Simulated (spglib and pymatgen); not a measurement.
## Sr$_{2}$NiMoO$_{6}$: a form to analyse

Space group Fm-3m (No. 225); a = 7.979 Å, b = 7.979 Å, c = 7.979 Å, α = 90.00°, β = 90.00°, γ = 90.00°

```json
[
 {"atom": "Sr", "site": "8c", "symmetry": "-43m", "x": "0.2500", "y": "0.2500", "z": "0.2500"},
 {"atom": "Ni", "site": "4a", "symmetry": "m-3m", "x": "0.0000", "y": "0.0000", "z": "0.0000"},
 {"atom": "Mo", "site": "4b", "symmetry": "m-3m", "x": "0.5000", "y": "0.5000", "z": "0.5000"},
 {"atom": "O", "site": "24e", "symmetry": "4m.m", "x": "0.0000", "y": "0.0000", "z": "0.2571"}
]
```

Question: Compute the powder pattern for Cu Kα radiation (λ = 1.54184 Å).

Answer: Simulated powder pattern, Cu Kα, λ = 1.54184 Å (kinematic, ideal powder, no thermal factors, no anomalous dispersion; the 30 strongest lines at most, above 1 %, up to 2θ = 90°):

```csv
2θ (°),d (Å),I/Imax (%),hkl
19.27,4.607,3.5,(111)
31.72,2.821,100,(220)
37.38,2.406,1.3,(311)
39.11,2.303,4.9,(222)
45.47,1.995,36,(400)
56.50,1.629,39,(422)
66.26,1.411,21,(440)
75.33,1.262,17,(620)
79.71,1.203,1.1,(622)
84.03,1.152,6.9,(444)
```

Coordinates from mp-25053 of the Materials Project (computed, not measured). By spglib and pymatgen, symprec 0.01 Å.
